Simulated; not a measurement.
Input and output of a relaxation of cell and atoms for CrN (P2_13, 8 atoms in the cell).

Method: PBE (plane waves, PAW).

```
CELL_PARAMETERS angstrom
      4.07115     0.00000     0.00000
      0.00000     4.07115     0.00000
      0.00000     0.00000     4.07115
ATOMIC_POSITIONS crystal
  Cr 0.13652 0.13652 0.13652
  Cr 0.63652 0.36348 0.86348
  Cr 0.86348 0.63652 0.36348
  Cr 0.36348 0.86348 0.63652
  N  0.84240 0.84240 0.84240
  N  0.34240 0.65760 0.15760
  N  0.15760 0.34240 0.65760
  N  0.65760 0.15760 0.34240
```
Moments meant for the start (each program seeds them in its own way; μB, in the order of the atoms Cr Cr Cr Cr N N N N): 3.0 3.0 3.0 3.0 0.0 0.0 0.0 0.0.

Reference input (self-consistent single point, DFT, PBE, plane waves, default PAW files): basis.ecutwfc = 420 eV; kpoints.mp_grid.grid = 4 4 4; hamiltonian.xc = pbe; hamiltonian.pseudopotentials = {kind: paw} (the program's default PAW files); magnetization.spin_polarized = true; scf.occupations.method = gaussian; scf.occupations.width = 0.1 eV. This run's input differs from it in these lines:

Input for the program:
```diff
@@ -15,3 +15,3 @@
 basis:
-  ecutwfc: 420.0 eV
+  ecutwfc: 250.0 eV
 kpoints:
@@ -29,2 +29,4 @@
     width: 0.1 eV
+relax:
+  cell: {}
 output:
```

The program printed (abridged):

```
   [... SCF lines of the steps left out ...]
relax step   1: F+E_penalty+E_count = -15033.72921598 eV  Δ(F+E_penalty+E_count) = +0.000e0 eV  max|allowed force component| = 9.450e-1 eV/Å  Δτ_max = 0.0000 Å  P = -7.035 GPa  Ω = 67.476 Å³  (21 SCF iters, dr2 threshold 1.00e-7 eV, accepted)
relax step   2: F+E_penalty+E_count = -15034.51872643 eV  Δ(F+E_penalty+E_count) = -7.895e-1 eV  max|allowed force component| = 1.041e0 eV/Å  Δτ_max = 0.0428 Å  P = +0.254 GPa  Ω = 67.093 Å³  energy of the carried Pulay correction = +3.426e-1 eV  [...]
   [... lines left out ...]
relax step 120: F+E_penalty+E_count = -15041.03897913 eV  Δ(F+E_penalty+E_count) = +2.405e-2 eV  max|allowed force component| = 7.036e-7 eV/Å  Δτ_max = 0.0000 Å  P = +0.006 GPa  Ω = 81.528 Å³  energy of the carried Pulay correction = -2.410e-2 eV  [...]
relax step 121: F+E_penalty+E_count = -15041.20948959 eV  Δ(F+E_penalty+E_count) = -1.705e-1 eV  max|allowed force component| = 7.050e-7 eV/Å  Δτ_max = 0.0000 Å  P = -0.407 GPa  Ω = 81.528 Å³  stress off target by 4.07e-1 GPa  SCF on the basis [...]
basis re-selected at this cell: Δ(F+E_penalty+E_count) = -1.705e-1 eV, ΔP = -0.413 GPa vs the last step
   [... lines left out ...]
Absolute magnetization: 7.5425 μB (∫|ρ↑−ρ↓|, with the PAW one-centre terms)
Free energy (F): -15041.209490 eV
Fermi energy:    14.495684 eV
Error: variable-cell relaxation did not converge after 121 `relax_step` rows, as none of its last 46 fresh-basis SCF(s) at a relaxed cell met both thresholds with a finite energy. The last misses `relax.cell.stress_tol`: largest allowed force component 7.05e-7 eV/Å (`relax.f_tol` 1.00e-2 eV/Å), stress off the target on the free part of the cell 4.07e-1 GPa (`relax.cell.stress_tol` 5.00e-2 GPa), F+E_penalty+E_count -15041.20948959 eV. The closest is row 61, whose structure comes with this error. Larger ratio of force or stress to its threshold at each such SCF whose figures are numbers: 684.745, 253.780, 104.715, 8.827, 9.738, 5.579, 10.418, 6.024, 8.794, 7.018, 8.136, 7.408, [...]
  cell:  # Å, volume = 81.5233 Å³
   [... lines left out ...]
    - [4.7506271961551827e-32, 4.336046834246865, 3.120006509907322e-32]
    - [1.126669017466533e-31, 3.120006509907322e-32, 4.336046834246865]
  atoms:
    - { symbol: Cr, position: [8.907668828873723e-9, 8.907668832588709e-9, 8.907668830941192e-9] }
    - { symbol: Cr, position: [0.5000000089076688, 0.4999999910923311, 0.9999999910923311] }
    - { symbol: Cr, position: [0.9999999910923311, 0.5000000089076688, 0.4999999910923311] }
    - { symbol: Cr, position: [0.4999999910923311, 0.9999999910923311, 0.5000000089076688] }
    - { symbol: N, position: [0.7500000111007825, 0.7500000111007825, 0.7500000111007825] }
    - { symbol: N, position: [0.25000001110078274, 0.7499999888992175, 0.24999998889921726] }
    - { symbol: N, position: [0.24999998889921735, 0.25000001110078274, 0.7499999888992175] }
    - { symbol: N, position: [0.7499999888992175, 0.24999998889921726, 0.25000001110078274] }
```

The relaxation ended unconverged.  The full log also holds: “iter 9 did not close the SCF: its close was put off for a magnetic moment that had not settled (scf_convergence_deferred on its scf_iter line)”. The full log also holds: “iter 7 did not close the SCF: its close was put off for a magnetic moment that had not settled (scf_convergence_deferred on its scf_iter line)”.

The starting cell was generated: these elements placed on a structure prototype, without a prior relaxation; it need not be a known phase or ordering of this composition. The program warned that a starting moment was not kept. The cutoff lies below the one recommended for these files.

Cost on one core of a shared machine: roughly 9 min.
